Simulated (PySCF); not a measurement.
Gas-phase reaction: 5 ZnCH3 + CH3 ⇌ 5 ZnH2 + 2 C3H4 (allene)

Energies from PySCF, thermal terms from the rigid-rotor harmonic-oscillator model, ideal gas at 1 bar. † marks an energy on the PBE0/def2-TZVP geometry and frequencies; other levels use their own. CCSD(T) freezes the core. 6-31G* has spherical d functions here. Open shells (unrestricted): ZnCH3 (multiplicity 2), CH3 (multiplicity 2); the rest are closed-shell singlets. B3LYP is the form with VWN-RPA correlation. Zn: all electrons, no relativistic terms. ZnCH3, ZnH2: computed as isolated molecules; such fragments, hydroxides, amides, oligomers or adducts are transient or little studied in the gas. CCSD(T) isn't extrapolated to the basis-set limit; its ΔH°(298 K) is -68.6 kJ in def2-SVP and -61.2 kJ in def2-TZVPP. The harmonic model lacks anharmonicity and excited electronic states, which grow with temperature; levels with a mode under 35 cm⁻¹ are left out.

```json
[
 {"level": "B3LYP/6-31G*", "ΔE electronic, kJ": "141", "ΔH°(298 K), kJ": "49", "ΔS°(298 K), J/K": "38", "ΔG°(1400 K), kJ": "-41"},
 {"level": "BLYP/def2-TZVP†", "ΔE electronic, kJ": "-15", "ΔH°(298 K), kJ": "-96", "ΔS°(298 K), J/K": "22", "ΔG°(1400 K), kJ": "-153"},
 {"level": "CCSD(T)/def2-TZVPP†", "ΔE electronic, kJ": "19", "ΔH°(298 K), kJ": "-61", "ΔS°(298 K), J/K": "22", "ΔG°(1400 K), kJ": "-119"},
 {"level": "HF/6-31G*", "ΔE electronic, kJ": "331", "ΔH°(298 K), kJ": "232", "ΔS°(298 K), J/K": "32", "ΔG°(1400 K), kJ": "150"},
 {"level": "M06-2X/def2-TZVP†", "ΔE electronic, kJ": "112", "ΔH°(298 K), kJ": "32", "ΔS°(298 K), J/K": "22", "ΔG°(1400 K), kJ": "-26"},
 {"level": "PBE/def2-SVP", "ΔE electronic, kJ": "21", "ΔH°(298 K), kJ": "-60", "ΔS°(298 K), J/K": "22", "ΔG°(1400 K), kJ": "-118"},
 {"level": "PBE0/def2-SVP†", "ΔE electronic, kJ": "68", "ΔH°(298 K), kJ": "-13", "ΔS°(298 K), J/K": "22", "ΔG°(1400 K), kJ": "-70"}
]
```
ΔH° is lowest at BLYP/def2-TZVP† and highest at HF/6-31G*. No reference value is set beside these.
